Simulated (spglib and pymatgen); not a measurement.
Space group I-42d (No. 122); a = 5.5951 Å, b = 5.5951 Å, c = 9.8831 Å, α = 90.00°, β = 90.00°, γ = 90.00°

```tsv
atom	site	symmetry	x	y	z
Zn	4a	-4..	0.0000	0.0000	0.0000
Cl	8d	.2.	0.2500	0.2674	0.3750
```

In the conventional cell, repeated periodically, the Zn atom at (0.0000, 0.0000, 0.0000) of the first cell is removed; no atom relaxes.

Give the symmetry of the changed crystal and its independent sites.

Tetragonal, point group -4 (order 4, from 8), Pearson symbol tP11. Sites in one of the equivalent settings:

Space group P-4 (No. 81); a = 5.5951 Å, b = 5.5951 Å, c = 9.8831 Å, α = 90.00°, β = 90.00°, γ = 90.00°

```
atom  site  symmetry       x       y       z
----  ----  --------  ------  ------  ------
Zn      2g       2..  0.0000  0.5000  0.2500
Cl      4h         1  0.2500  0.2674  0.3750
Cl      4h         1  0.2326  0.7500  0.1250
Zn      1d      -4..  0.5000  0.5000  0.5000
```

Structure: Materials Project mp-22909, relaxed with DFT. Worked out with spglib and pymatgen to 0.01 Å.
